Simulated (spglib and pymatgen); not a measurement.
Space group P6₃/mmc (No. 194); a = 10.6313 Å, b = 10.6313 Å, c = 3.6704 Å, α = 90.00°, β = 90.00°, γ = 120.00°

```
atom  site  symmetry       x       y       z
----  ----  --------  ------  ------  ------
V       2d      -6m2  0.6667  0.3333  0.2500
I       6h       mm2  0.2198  0.4395  0.2500
```

Q: What layers does a cut along (001) meet, and what is the surface unit cell?

A: Surface mesh 10.631 Å × 10.631 Å, angle 120.0°, area 97.88 Å². The stacking repeats (up to a lateral shift) every 3.670 Å. Layers (atoms within 0.1 Å grouped), per mesh:

```
layer  height (Å)  atoms  gap to next (Å)
-----  ----------  -----  ---------------
1            0.00   I3 V             1.84
2            1.84   I3 V             1.84
```

The structure is the DFT-relaxed one (GGA, GGA+U or r2SCAN) of Materials Project entry mp-865493. Analysis: spglib and pymatgen, 0.01 Å.
